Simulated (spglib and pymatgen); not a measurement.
## K$_{2}$Ca(CO$_{3}$)$_{2}$ in R-3m

```cif
data_C6Ca3K6O18
_chemical_formula_sum 'K6 Ca3 C6 O18'
_space_group_name_H-M_alt 'R-3m :H'
_space_group_IT_number 166
_space_group_name_Hall '-R 3 2"'
_cell_length_a 5.39108
_cell_length_b 5.39108
_cell_length_c 17.90671
_cell_angle_alpha 90.000
_cell_angle_beta 90.000
_cell_angle_gamma 120.000
loop_
_atom_site_label
_atom_site_type_symbol
_atom_site_symmetry_multiplicity
_atom_site_Wyckoff_symbol
_atom_site_fract_x
_atom_site_fract_y
_atom_site_fract_z
_atom_site_occupancy
K1 K 6 c 0.00000 0.00000 0.20918 1
Ca1 Ca 3 a 0.00000 0.00000 0.00000 1
C1 C 6 c 0.00000 0.00000 0.41262 1
O1 O 18 h 0.19492 0.38983 0.07970 1
```

Problem. Do the factor-group analysis of the Γ-point phonons.

Solution. Point group -3m, 11 atoms in the primitive cell, 33 modes. Γ = 4A1g + A2g + 5Eg + A1u + 5A2u + 6Eu. Acoustic: A2u + Eu. IR active: 4A2u + 5Eu. Raman active: 4A1g + 5Eg. Silent: A2g + A1u. (Labels as in phonopy's character tables, standard setting.)

Coordinates from mp-6494 of the Materials Project (computed, not measured). (spglib and pymatgen; tolerance 0.01 Å.)
